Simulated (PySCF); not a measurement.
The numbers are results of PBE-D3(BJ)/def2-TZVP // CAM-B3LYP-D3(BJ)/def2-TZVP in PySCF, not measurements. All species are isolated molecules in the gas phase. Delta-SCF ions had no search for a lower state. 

Reference species (SMILES): `[CH2]=[GeH2]` (neutral, multiplicity 1).

```yaml
vertical ionisation energy (Delta-SCF): 8.74 eV
S1 oscillator strength: 0.017
```

Changed species: `[SiH2]=[SiH2]`.

Task: Predict the effect on the vertical ionisation energy (Delta-SCF) and S1 oscillator strength.

Result: the vertical ionisation energy (Delta-SCF) falls by 0.66 eV, to 8.08 eV; the S1 oscillator strength falls by 0.017, to 0.000.
